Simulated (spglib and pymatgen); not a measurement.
# ErAgPb in P-62m

Space group P-62m (No. 189); a = 7.456 Å, b = 7.456 Å, c = 4.496 Å, α = 90.00°, β = 90.00°, γ = 120.00°

```json
[
 {"atom": "Er", "site": "3g", "symmetry": "m2m", "x": "0.4270", "y": "0.4270", "z": "0.5000"},
 {"atom": "Ag", "site": "3f", "symmetry": "m2m", "x": "0.0000", "y": "0.2472", "z": "0.0000"},
 {"atom": "Pb", "site": "1b", "symmetry": "-62m", "x": "0.0000", "y": "0.0000", "z": "0.5000"},
 {"atom": "Pb", "site": "2c", "symmetry": "-6..", "x": "0.3333", "y": "0.6667", "z": "0.0000"}
]
```

Problem. Do the factor-group analysis of the Γ-point phonons.

Solution. Point group -6m2, 9 atoms in the primitive cell, 27 modes. Γ = 2A1' + 2A2' + 7E' + A1'' + 4A2'' + 2E''. Acoustic: E' + A2''. IR active: 6E' + 3A2''. Raman active: 2A1' + 6E' + 2E''. Silent: 2A2' + A1''. (Labels as in phonopy's character tables, standard setting.)

Structure: Materials Project mp-16745, relaxed with DFT. (spglib and pymatgen; tolerance 0.01 Å.)
